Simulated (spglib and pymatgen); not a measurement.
KSb(PO$_{4}$)$_{2}$: one structure

This cell was written in a non-standard basis with a shifted origin.

```
CELL_PARAMETERS angstrom
      1.16353     8.44040    -5.74876
      3.30023    -6.59733     5.25974
      5.64639    -7.00982     1.03048
ATOMIC_POSITIONS crystal
  K  0.04030 0.47756 0.76205
  O  0.93681 0.13099 0.36703
  O  0.14379 0.82413 0.15707
  O  0.54179 0.87556 0.50364
  O  0.74747 0.47756 0.34771
  O  0.33313 0.47756 0.17639
  O  0.28338 0.22213 0.62246
  O  0.79722 0.73300 0.90164
  O  0.53882 0.07957 0.02046
  P  0.80513 0.47756 0.23239
  P  0.27547 0.47756 0.29171
  Sb 0.54030 0.47756 0.76205
```

Question: Find the space group, the conventional cell and the occupied Wyckoff positions.

Answer: Trigonal, point group -3, Pearson symbol hR12; the primitive cell holds 12 atoms. Sites, in one of the equivalent choices of origin:

Space group R-3, hexagonal axes (No. 148); a = 4.854 Å, b = 4.854 Å, c = 25.847 Å, α = 90.00°, β = 90.00°, γ = 120.00°

```csv
atom,site,symmetry,x,y,z
K,3b,-3.,0.0000,0.0000,0.5000
Sb,3a,-3.,0.0000,0.0000,0.0000
P,6c,3.,0.0000,0.0000,0.2648
O,6c,3.,0.0000,0.0000,0.2072
O,18f,1,0.3162,0.0304,0.2873
```

Structure: Materials Project mp-554155, relaxed with DFT. By spglib and pymatgen, symprec 0.01 Å.
